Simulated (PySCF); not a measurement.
Gas-phase reaction: 2 MoO2Cl2 + O2 ⇌ 2 MoO3 + 2 Cl2

Method: PySCF energies (xtb for GFN2) plus ideal-gas RRHO corrections (1 bar). † marks an energy on the PBE0/def2-TZVP geometry and frequencies; other levels use their own. MP2 freezes the core. Open shells (unrestricted): O2 (multiplicity 3); the rest are closed-shell singlets. GFN2 has no spin-polarisation term. B3LYP is the form with VWN-RPA correlation. Mo: scalar-relativistic def2 core potential, no spin-orbit coupling. MP2 isn't extrapolated to the basis-set limit. Strong static correlation: MoO3.

```json
[
 {"level": "B3LYP/def2-TZVP†", "ΔH°(298 K), kJ": "?"},
 {"level": "BLYP/def2-TZVP†", "ΔH°(298 K), kJ": "?"},
 {"level": "GFN2-xTB", "ΔH°(298 K), kJ": "475"},
 {"level": "M06-2X/def2-TZVP†", "ΔH°(298 K), kJ": "607"},
 {"level": "MP2/def2-TZVPP†", "ΔH°(298 K), kJ": "583"},
 {"level": "PBE0/def2-QZVP†", "ΔH°(298 K), kJ": "?"},
 {"level": "LDA/def2-TZVP†", "ΔH°(298 K), kJ": "589"},
 {"level": "ωB97M-V/def2-TZVP†", "ΔH°(298 K), kJ": "?"}
]
```

### Question
Some entries are withheld; supply them.

### Answer

- B3LYP/def2-TZVP†, ΔH°(298 K), kJ: 576
- BLYP/def2-TZVP†, ΔH°(298 K), kJ: 533
- PBE0/def2-QZVP†, ΔH°(298 K), kJ: 605
- ωB97M-V/def2-TZVP†, ΔH°(298 K), kJ: 602
